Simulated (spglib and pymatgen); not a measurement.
**Sm(FeSi)$_{2}$: a form to analyse**

```yaml
crystal:
  lattice:
    - [-1.99335, 1.99335, 4.78175]
    - [1.99335, -1.99335, 4.78175]
    - [1.99335, 1.99335, -4.78175]
  atoms:
    - { symbol: Sm, position: [0.00000, 0.00000, 0.00000] }
    - { symbol: Fe, position: [0.75000, 0.25000, 0.50000] }
    - { symbol: Fe, position: [0.25000, 0.75000, 0.50000] }
    - { symbol: Si, position: [0.35954, 0.35954, 0.00000] }
    - { symbol: Si, position: [0.64046, 0.64046, 0.00000] }
```

**Question.** Compute the reciprocal basis b1, b2, b3 (a_i·b_j = 2π δ_ij).

**Answer.** rows in 1/Å:
```
0.0000  1.5760  0.6570
1.5760  0.0000  0.6570
1.5760  1.5760  0.0000
```

Zone volume 3.264 Å⁻³.

**Question.** How many irreducible k-points remain of a Γ-centred 16×16×16 mesh, with time reversal?

**Answer.** 349 of 4096.

The structure is the DFT-relaxed one (GGA, GGA+U or r2SCAN) of Materials Project entry mp-567859. Analysis: spglib and pymatgen, 0.01 Å.
